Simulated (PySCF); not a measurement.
Gas-phase reaction: InF3 + 2 O ⇌ InF + 2 FO

Computed with PySCF (xtb for GFN2) and rigid-rotor harmonic-oscillator thermochemistry at 1 bar. † marks an energy on the PBE0/def2-TZVP geometry and frequencies; other levels use their own. MP2 and CCSD(T) freeze the core. Open shells (unrestricted): O (multiplicity 3), FO (multiplicity 2); the rest are closed-shell singlets. GFN2 has no spin-polarisation term. Spin-orbit splitting is ignored; it lowers the true energy and changes the entropy of O, FO. B3LYP is the form with VWN-RPA correlation. In: scalar-relativistic def2 core potential, no spin-orbit coupling. MP2 isn't extrapolated to the basis-set limit. CCSD(T) isn't extrapolated to the basis-set limit.

```csv
level,"ΔH°(298 K), kJ"
B3LYP/def2-TZVP†,___
BLYP/def2-TZVP†,___
CCSD(T)/def2-SVP†,292
CCSD(T)/def2-TZVPP†,265
GFN2-xTB,-455
MP2/def2-SVP†,352
MP2/def2-TZVPP†,___
PBE/def2-SVP,67
PBE0/def2-QZVP†,___
PBE0/def2-SVP†,176
r2SCAN/def2-TZVP†,197
```

Fill in the missing entries.


- B3LYP/def2-TZVP†, ΔH°(298 K), kJ: 179
- BLYP/def2-TZVP†, ΔH°(298 K), kJ: 104
- MP2/def2-TZVPP†, ΔH°(298 K), kJ: 294
- PBE0/def2-QZVP†, ΔH°(298 K), kJ: 209
